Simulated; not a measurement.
# Ag2Br (built on the sites of a database entry of Ag2F): relaxing the cell for a phonon run

Task: relax Ag2Br (built on the sites of a database entry of Ag2F) tightly.

Program: an electronic-structure code. Level of theory: DFT RPBE, scalar-relativistic, plane waves, PAW. Results are calculated unless marked as measured.

The structure was built from a prototype and need not be the compound's stable phase.

**1. Set-up**

Symmetry: P-3m1, No. 164, trigonal system. The conventional cell has a = 3.157 Å, b = 3.157 Å, c = 6.031 Å, α = 90.00°, β = 90.00°, γ = 120.00°. Ag has 3 Br at 2.59 Å nearest. Nearest to Br lie 6 Ag at 2.59 Å. Farther neighbours and most contacts between anions are not listed.

**2. A coarse first look**

First a cheap look: the gap decides the mesh and the occupations, the pressure tells how far the cell has to move.

File input.yaml:

```yaml
crystal:
  lattice:
    - [3.15691, 0.0, 0.0]
    - [-1.57845, 2.73396, 0.0]
    - [0.0, 0.0, 6.03103]
  atoms:
    - { symbol: Ag, position: [0.6666666667, 0.3333333333, 0.3049] }
    - { symbol: Ag, position: [0.3333333333, 0.6666666667, 0.6951] }
    - { symbol: Br, position: [0.0, 0.0, 0.0] }
kpoints:
  mp_grid: { grid: [6, 6, 4] }
hamiltonian:
  xc: rpbe
scf:
  occupations: { method: gaussian, width: 0.1 }
output:
  forces: true
  stress: true
  eigenvalues: true
```

On the command line:

```console
> dft run input.yaml --threads 8 --pin off --max-ram 14336MiB --backend cpu --events-out ev --progress --plain --runs-dir out
```

Numbers of over 12 decimals in the logs are rounded to 6 here.

Output:

```text
Engine: dft, aarch64-unknown-linux-gnu
Pseudopotentials: kind: paw
Pseudopotential: Ag, paw, valence charge 19, recommended cutoff 420 eV (normal), Ag.paw
Pseudopotential: Br, paw, valence charge 7, recommended cutoff 420 eV (normal), Br.paw
Functional definition: RPBE
  parameter kappa = 0.804
  parameter beta = 0.066725
  exchange = rpbe_x(kappa = kappa, mu = beta*pi^2/3)
[...]
--- Band table (eV; the first three rows and the last of 24) ---
  k-point 0: bands = [... 19 lower, 11.2251, 11.2251, 15.0612, 15.0612, 20.8793, 21.1148, 24.1880, 25.5305]
  k-point 1: bands = [... 19 lower, 11.3482, 11.8220, 14.9590, 14.9590, 18.4697, 22.3922, 24.9364, 25.6462]
  k-point 2: bands = [... 19 lower, 11.4692, 12.7670, 14.8534, 14.8534, 16.9894, 22.4956, 25.6194, 25.7603]
  k-point 23: bands = [... 19 lower, 12.1764, 12.1764, 13.6812, 17.2933, 17.2933, 21.1446, 22.1369, 23.7400]
[key lines of the parts left out:]
SCF converged after 8 iterations
Free energy (F): -17984.934662 eV
Fermi energy:    15.801508 eV
P = ⅓ Tr σ = 29.1229 GPa (291.229 kbar)
```

The job ended after 0.43 s (8 threads of Arm Neoverse V2, shared host; peak memory 0.35 GiB; 2 s of CPU time).

This run has no spin polarisation although its electron count is odd.

Numbers from this step:

- pressure: 29.12 GPa
- volume per atom: 17.35 Å³
- gap on the k-mesh: 0 eV

The coarse mesh shows no gap and a pressure of 29.1 GPa.

**3. Rough relaxation**

The start is far from rest, so a relaxation with loose tolerances brings it close first.

input.yaml, as its differences from that of step 2:

```diff
@@ -10,3 +10,3 @@
 kpoints:
-  mp_grid: { grid: [6, 6, 4] }
+  mp_grid: { grid: [9, 9, 4] }
 hamiltonian:
@@ -19 +19,6 @@
   eigenvalues: true
+relax:
+  adjacent_minimum: "off"
+  f_tol: 0.05
+  max_steps: 80
+  cell: { stress_tol: 0.5 }
```

Output:

```text
[...]
Crystal: 3 atoms, lattice volume = 52.053 Å³
Basis set: ecut = 420 eV, 1029 PW (Γ), exchange–correlation on 48×48×90 points (8 copies of the dense FFT grid, shifted against one another)
Bands: 27, of which v1, the nominal top of the filled ones, is band 23 counted from 1 (22 counted from 0)
Symmetry: 12 space group operations
[...]
k-points: 43 of 324
[...]
cell:  # Å, volume = 70.7562 Å³
    - [3.640910, -3.3293344705539015e-6, 1.0237101780486937e-17]
    - [-1.820452, 3.153122, -2.0474171133399013e-17]
    - [1.955716768539852e-17, -3.3874008083254475e-17, 6.163313]
  atoms:
    - { symbol: Ag, position: [0.666667, 0.333333, 0.338295] }
    - { symbol: Ag, position: [0.333333, 0.666667, 0.661705] }
    - { symbol: Br, position: [0, 0, -1.534042864741673e-18] }
[key lines of the parts left out:]
SCF converged after 4 iterations
Free energy (F): -17986.576112 eV
Fermi energy:    9.724018 eV
P = ⅓ Tr σ = 0.3468 GPa (3.468 kbar)
```

It took 4.3 s on 8 threads; peak memory 0.45 GiB; 28 s of CPU time.

Step by step:

```tsv
step	energy less that of the first step (eV)	largest force component (eV/Å)	pressure (GPa)	volume (Å³)
1	0.0000	2.7996	28.73	52.05
2	-1.2115	0.6630	10.11	59.09
3	-1.4795	0.4400	3.62	64.94
4	-1.5529	0.1490	0.63	68.67
5	-1.5581	0.0141	-0.04	69.68
6*	-1.5829	0.0142	0.75	69.68
7	-1.5887	0.0223	0.35	70.76
8*	-1.5890	0.0223	0.35	70.76
```

Relaxation steps marked * repeat the geometry before them on a plane-wave basis chosen anew for their cell, so energy and pressure can jump there.

The run keeps the 12 symmetry operations that it works with, so distortions that break them were not tested.

```tsv
cell as run	before	after	change
a (Å)	3.157	3.641	+15.3 %
b (Å)	3.157	3.641	+15.3 %
c (Å)	6.031	6.163	+2.2 %
volume (Å³/atom)	17.35	23.59	+35.9 %
```

The atoms that moved most (Å, as changes of fractional coordinates times the final cell):

```tsv
atom	dx	dy	dz	length
Ag2	0.000	0.000	-0.206	0.206
Ag1	0.000	0.000	0.206	0.206
```

Final coordinates:

```
Ag Br
1.0
     3.64091    0.00000    0.00000
    -1.82045    3.15312    0.00000
     0.00000    0.00000    6.16331
Ag Br
2 1
Direct
  0.66667 0.33333 0.33830
  0.33333 0.66667 0.66170
  0.00000 0.00000 0.00000
```

This step gave:

- pressure: 0.3468 GPa
- volume per atom: 23.59 Å³

In this step the volume went from 17.35 to 23.59 Å³/atom.

**4. Bringing the structure to rest**

Harmonic phonons are second derivatives at a point where the forces vanish, and they are wanted at zero stress, so atoms and cell are relaxed first.

File input.yaml:

```yaml
crystal:
  lattice:
    - [3.6409097424, -3.3293e-06, 0.0]
    - [-1.8204519879, 3.1531219945, 0.0]
    - [0.0, 0.0, 6.1633127139]
  atoms:
    - { symbol: Ag, position: [0.6666666667, 0.3333333333, 0.3382952642] }
    - { symbol: Ag, position: [0.3333333333, 0.6666666667, 0.6617047358] }
    - { symbol: Br, position: [0.0, 0.0, 0.0] }
kpoints:
  mp_grid: { grid: [12, 12, 6] }
hamiltonian:
  xc: rpbe
scf:
  occupations: { method: gaussian, width: 0.1 }
output:
  forces: true
  stress: true
  eigenvalues: true
  write_density: true
  write_potential: true
  elf: true
  volumetric_format: npy
relax:
  adjacent_minimum: "off"
  f_tol: 0.005
  max_steps: 80
  cell: { stress_tol: 0.05 }
```

Output:

```text
[...]
Crystal: 3 atoms, lattice volume = 70.756 Å³
Basis set: ecut = 420 eV, 1353 PW (Γ), exchange–correlation on 50×50×90 points (8 copies of the dense FFT grid, shifted against one another)
Bands: 27, of which v1, the nominal top of the filled ones, is band 23 counted from 1 (22 counted from 0)
Symmetry: 12 space group operations
[...]
k-points: 100 of 864
[...]
SCF iter   1: F=—  HF=-17986.580002 eV  |F-HF|=—  |Δ(HF+E_count)|=         —  Δρ=4.38e-3  dr2=1.49e-2  ethr=1.77e-3  ⟨swp⟩=5.7  Hψ=10323  notcnv=0
[...]
SCF iter   8: F=-17986.578376 eV  HF=-17986.578376 eV  |F-HF|=1.86e-9  |Δ(HF+E_count)|=   6.84e-8  Δρ=3.23e-6  dr2=2.04e-8  ethr=2.22e-10  ⟨swp⟩=10.3  Hψ=18945  notcnv=0
SCF 1 converged in 8 iterations: F = -17986.578376 eV  dr2 = 2.04e-8
[...]
relax step   1: F+E_penalty+E_count = -17986.57837617 eV  Δ(F+E_penalty+E_count) = +0.000e0 eV  max|allowed force component| = 1.325e-2 eV/Å  Δτ_max = 0.0000 Å  P = +0.468 GPa  Ω = 70.756 Å³  (8 SCF iters, dr2 threshold 1.00e-7 eV, accepted)
Crystal: 3 atoms, lattice volume = 71.670 Å³
Basis set: ecut = 420 eV, 1377 PW (Γ), exchange–correlation on 50×50×90 points (8 copies of the dense FFT grid, shifted against one another)
[...]
SCF iter   6: F=-17986.579625 eV  HF=-17986.579625 eV  |F-HF|=9.11e-8  |Δ(HF+E_count)|=   4.06e-7  Δρ=1.48e-5  dr2=2.05e-7  ethr=6.67e-10  ⟨swp⟩=7.3  Hψ=19461  notcnv=0
the search or the solves at the SCF's close seem to have found levels that the self-consistency loop had missed (the run counts 1). By its estimate they hold under 1e-12 electrons; where the run keeps them, the occupations were computed again with them
SCF 2 converged in 6 iterations: F = -17986.579625 eV  dr2 = 2.05e-7
relax step   2: F+E_penalty+E_count = -17986.57962488 eV  Δ(F+E_penalty+E_count) = -1.249e-3 eV  max|allowed force component| = 1.039e-4 eV/Å  Δτ_max = 0.0028 Å  P = +0.016 GPa  Ω = 71.670 Å³  energy of the carried Pulay correction = -2.549e-4 eV  (6 SCF iters, dr2 threshold 3.00e-7 eV, accepted)
Crystal: 3 atoms, lattice volume = 71.801 Å³
[...]
SCF iter   6: F=-17986.579722 eV  HF=-17986.579722 eV  |F-HF|=3.35e-10  |Δ(HF+E_count)|=   2.44e-9  Δρ=1.37e-6  dr2=1.70e-9  ethr=4.84e-11  ⟨swp⟩=8.0  Hψ=16444  notcnv=0
SCF 3 converged in 6 iterations: F = -17986.579722 eV  dr2 = 1.70e-9
relax step   3: F+E_penalty+E_count = -17986.57972185 eV  Δ(F+E_penalty+E_count) = -9.697e-5 eV  max|allowed force component| = 1.153e-3 eV/Å  Δτ_max = 0.0003 Å  P = -0.011 GPa  Ω = 71.801 Å³  energy of the carried Pulay correction = -2.912e-4 eV  (6 SCF iters, dr2 threshold 2.18e-8 eV, accepted)
[...]
relax step   4: F+E_penalty+E_count = -17986.57974426 eV  Δ(F+E_penalty+E_count) = -2.241e-5 eV  max|allowed force component| = 5.576e-3 eV/Å  Δτ_max = 0.0013 Å  P = +0.023 GPa  Ω = 71.789 Å³  energy of the carried Pulay correction = -2.879e-4 eV  (6 SCF iters, dr2 threshold 8.73e-9 eV, accepted)
[...]
relax step   5: F+E_penalty+E_count = -17986.57973962 eV  Δ(F+E_penalty+E_count) = +4.640e-6 eV  max|allowed force component| = 1.069e-3 eV/Å  Δτ_max = 0.0010 Å  P = +0.001 GPa  Ω = 71.833 Å³  energy of the carried Pulay correction = -3.000e-4 eV  (6 SCF iters, dr2 threshold 1.94e-9 eV, accepted)
[...]
SCF iter   6: F=-17986.580041 eV  HF=-17986.580041 eV  |F-HF|=1.09e-11  |Δ(HF+E_count)|=  1.46e-11  Δρ=5.88e-8  dr2=7.22e-12  ethr=1.00e-12  ⟨swp⟩=6.0  Hψ=12592  notcnv=0
SCF 6 converged in 6 iterations: F = -17986.580041 eV  dr2 = 7.22e-12
relax step   6: F+E_penalty+E_count = -17986.58004134 eV  Δ(F+E_penalty+E_count) = -3.017e-4 eV  max|allowed force component| = 1.050e-3 eV/Å  Δτ_max = 0.0000 Å  P = -0.002 GPa  Ω = 71.833 Å³  stress off target by 2.70e-3 GPa  SCF on the basis re-selected at this cell (its energy is not comparable with the rows above)  (6 SCF iters)
[...]
SCF converged after 6 iterations
Free energy (F): -17986.580041 eV
[...]
Internal energy: -17986.576755 eV  (E = F + TS)
E sigma→0 (E₀):  -17986.578398 eV
Entropy (-TS):   -0.003286 eV (-1.095 meV/atom)
Fermi energy:    9.515783 eV
[...]
--- Forces (eV/Å), atoms counted from 1 ---
  atom   1  Ag     0.00000000    -0.00000000     0.00105044
  atom   2  Ag    -0.00000000     0.00000000    -0.00105044
  atom   3  Br    -0.00000000     0.00000000     0.00000000
  max |Σ_I F_I| component: 5.78e-19 eV/Å
--- Stress (GPa, compression-positive) ---
       -0.002702       0.000000       0.000000
        0.000000      -0.002702      -0.000000
        0.000000      -0.000000       0.000671
  P = ⅓ Tr σ = -0.0016 GPa (-0.016 kbar)
--- Band table (eV; the first three rows and the last of 100) ---
  k-point 0: bands = [... 19 lower, 6.2154, 6.3136, 8.5612, 8.5612, 14.2564, 14.5177, 18.4789, 18.4789]
  k-point 1: bands = [... 19 lower, 6.2871, 6.5952, 8.5103, 8.5103, 12.9579, 15.6168, 18.6131, 18.6131]
  k-point 2: bands = [... 19 lower, 6.4191, 7.4979, 8.4022, 8.4022, 11.5973, 16.4405, 18.5230, 18.9586]
  k-point 99: bands = [... 19 lower, 6.7923, 6.7923, 7.2587, 10.7637, 10.7637, 14.0241, 16.1701, 16.1701]
--- Relaxed structure (5 steps of the walk, 5 accepted, 1 SCFs on fresh bases) ---
[...]
cell:  # Å, volume = 71.8334 Å³
    - [3.671010, -3.356848468968316e-6, -8.063413673985375e-19]
    - [-1.835502, 3.179190, 8.063422188005763e-19]
    - [-1.3649696722178042e-18, 7.880689361123121e-19, 6.154949]
  atoms:
    - { symbol: Ag, position: [0.666667, 0.333333, 0.338850] }
    - { symbol: Ag, position: [0.333333, 0.666667, 0.661150] }
    - { symbol: Br, position: [0, 0, 0] }
```

The job ended after 7.7 s (8 threads; peak memory 0.52 GiB; 55 s of CPU time).

Step by step:

```tsv
step	energy less that of the first step (eV)	largest force component (eV/Å)	pressure (GPa)	volume (Å³)
1	0.0000	0.0133	0.47	70.76
2	-0.0012	0.0001	0.02	71.67
3	-0.0013	0.0012	-0.01	71.80
4	-0.0014	0.0056	0.02	71.79
5	-0.0014	0.0011	0.00	71.83
6*	-0.0017	0.0010	0.00	71.83
```

Relaxation steps marked * repeat the geometry before them on a plane-wave basis chosen anew for their cell, so energy and pressure can jump there.

The run keeps the 12 symmetry operations that it works with, so distortions that break them were not tested.

```tsv
conventional cell, symmetrised	before	after	change
a (Å)	3.641	3.671	+0.8 %
b (Å)	3.641	3.671	+0.8 %
c (Å)	6.163	6.155	-0.1 %
volume (Å³/atom)	23.59	23.94	+1.5 %
```

Final coordinates:

```xyz
3
Lattice="3.6710 0.0000 0.0000 -1.8355 3.1792 0.0000 0.0000 0.0000 6.1549" Properties=species:S:1:pos:R:3 pbc="T T T"
Ag    1.8355    1.0597    2.0856
Ag    0.0000    2.1195    4.0693
Br    0.0000    0.0000    0.0000
```

Numbers from this step:

```yaml
pressure: -0.001577 GPa
volume_per_atom: 23.94 Å³
```

Valence density in the ac plane at fractional y = 0.333, with atoms of Ag within 0.2 Å of it. It is the smooth field of the valence electrons, not physical close to the nuclei.

Ten steps, logarithmic in the rise over the least value, from '0' (0 e/Å³) to '9' (19 e/Å³), each cell a mean:
```
12222100000001
12221100000001
11111000000000
01111000000000
01111000000000
11111000000000
12221100000000
12221100000000
12221100000001
11111100111001
11111111121111
00000112344321
10000134677532
10000246898752
10001257999863
10000247999853
10000136888742
00000123566421
00000012233211
11111001111100
11211100000001
12222100000001
22222100000001
```
Columns run along a (3.7 Å), rows up along c (6.2 Å). Atoms in or near the plane, at fractional coordinates: Ag at (0.67, 0.34).

ELF in the ac plane at fractional y = 0.333, with atoms of Ag within 0.2 Å of it. It is the smooth field of the valence electrons, not physical close to the nuclei.

Ten even steps from '0' (0.02) to '9' (0.84), each cell a mean:
```
89998741000035
78887531000024
45554310000012
12221100000001
01111000000000
11111100000000
11221110000001
12222111111111
12222111111111
11211111111111
11111111222211
11111122343321
11111124566432
11111235787642
11011246899753
10001246898753
10000135777642
01110123555421
12331111232211
35664210111101
68887520000013
89998631000025
89999741000136
```
Columns run along a (3.7 Å), rows up along c (6.2 Å). Atoms in or near the plane, at fractional coordinates: Ag at (0.67, 0.34).

Electrostatic potential energy in the ac plane at fractional y = 0.333, with atoms of Ag within 0.2 Å of it. With pseudopotentials it is smooth inside the atoms' cores, unlike the true potential.

Values in eV, 23 rows by 14 columns, each cell a mean:
```
 10   8   7   8   9  11  13  14  14  14  14  14  13  12
 11  10   9   9  10  12  13  14  14  14  14  14  13  12
 12  11  10  10  11  12  13  14  14  14  14  14  13  13
 12  11  11  11  11  12  13  13  14  14  14  14  13  13
 11  10  10  10  11  12  12  13  13  14  13  13  13  12
 10   8   7   8   9  11  12  13  13  13  13  13  12  11
  9   6   5   5   7  10  11  12  13  13  13  13  12  11
  8   6   4   4   7   9  11  12  13  13  13  13  12  11
  9   7   5   6   8  10  11  12  12  13  13  12  12  11
 10   9   8   9  10  11  11  11  11  11  11  11  12  11
 11  11  10  11  11  11  11  10   8   7   8   9  10  11
 11  12  12  12  11  11   8   4  -2  -5  -4   1   7  10
 11  12  12  12  11   9   2  -8 -17 -20 -19 -12  -2   7
 10  12  13  12  11   7  -5 -17 -25 -26 -26 -21 -10   3
  9  12  12  12  11   5  -9 -22 -26 -26 -26 -25 -14   0
  9  12  13  12  11   5  -8 -21 -26 -26 -26 -24 -13   0
 10  12  13  12  11   7  -3 -15 -23 -26 -25 -19  -8   4
 11  12  13  13  12  10   5  -4 -12 -15 -14  -7   2   8
 12  12  12  12  12  11   9   6   2  -1   0   4   8  10
 12  12  12  12  12  12  11  10   9   8   9  10  11  12
 11  10  10  10  11  12  12  12  12  12  12  12  12  12
 10   9   8   8  10  11  13  13  13  13  13  13  13  12
 10   8   7   7   9  11  13  13  14  14  14  14  13  12
```
Columns run along a (3.7 Å; values clipped at the 3rd and 97th percentile), rows up along c (6.2 Å). Atoms in or near the plane, at fractional coordinates: Ag at (0.67, 0.34).

In this step the volume went from 23.59 to 23.94 Å³/atom.

**5. Tight relaxation**

Phonons need a cell at rest on their own settings, so the relaxation is repeated with tight tolerances on forces and stress on the k mesh and occupations of the first response run.

File input.yaml:

```yaml
crystal:
  lattice:
    - [3.6710101452, -3.3568e-06, 0.0]
    - [-1.8355021655, 3.1791897217, 0.0]
    - [0.0, 0.0, 6.1549485404]
  atoms:
    - { symbol: Ag, position: [0.6666666667, 0.3333333333, 0.3388495936] }
    - { symbol: Ag, position: [0.3333333333, 0.6666666667, 0.6611504064] }
    - { symbol: Br, position: [0.0, 0.0, 0.0] }
kpoints:
  mp_grid: { grid: [12, 12, 6] }
hamiltonian:
  xc: rpbe
scf:
  occupations: { method: methfessel_paxton, width: 0.15 }
output:
  forces: true
  stress: true
  eigenvalues: true
relax:
  adjacent_minimum: "off"
  f_tol: 0.001
  max_steps: 60
  cell: { stress_tol: 0.01 }
```

Output:

```text
[...]
Crystal: 3 atoms, lattice volume = 71.833 Å³
Basis set: ecut = 420 eV, 1377 PW (Γ), exchange–correlation on 50×50×90 points (8 copies of the dense FFT grid, shifted against one another)
Bands: 27, of which v1, the nominal top of the filled ones, is band 23 counted from 1 (22 counted from 0)
Symmetry: 12 space group operations
[...]
k-points: 100 of 864
[...]
--- Relaxed structure (3 steps of the walk, 3 accepted, 1 SCFs on fresh bases) ---
[...]
cell:  # Å, volume = 71.8163 Å³
    - [3.668964, -3.354943675648887e-6, 0]
    - [-1.834479, 3.177417, 0]
    - [0, 1.4602327163385531e-19, 6.160353]
  atoms:
    - { symbol: Ag, position: [0.666667, 0.333333, 0.338849] }
    - { symbol: Ag, position: [0.333333, 0.666667, 0.661151] }
    - { symbol: Br, position: [0, 0, 0.0] }
[key lines of the parts left out:]
SCF converged after 5 iterations
Free energy (F): -17986.578228 eV
Fermi energy:    9.524722 eV
P = ⅓ Tr σ = -0.0032 GPa (-0.032 kbar)
```

Elapsed: 4.8 s, on 8 threads; peak memory 0.52 GiB; 34 s of CPU time.

Little changed from the start: no atom moved by 0.005 Å and no cell edge by 0.1 %.

Numbers from this step:

```yaml
pressure: -0.003152 GPa
```

The largest force component left is 0.13 meV/Å and the pressure is -0.003 GPa, within the tolerances set. The cell now holds 23.94 Å³/atom.

**6. Summary of results**

| Quantity | Value |
| --- | --- |
| space group after relaxation (within 0.01 Å) | P-3m1 |
| lattice constant a | 3.669 Å |
| lattice constant b | 3.669 Å |
| lattice constant c | 6.160 Å |
| volume per atom | 23.9 Å³ |

In words: The largest force component left is 0.13 meV/Å and the pressure is -0.003 GPa, within the tolerances set. The cell now holds 23.94 Å³/atom. The relaxation keeps the symmetry of its start, so it says nothing on stability against lower symmetry. The runs are without spin polarisation, although the cell has an odd electron count. The starting cell was built on a prototype and not taken from a measurement, so the phase need not exist.

[Logs are printed without paths, hosts, clocks, repeated set-up lines and the standing remarks that a program may print on its own settings, such as how far it seeks lower states.]

[Hosts, paths, dates, database ids (printed as entryN), source tags and the programs' standing remarks are cut or masked in the printed files.]
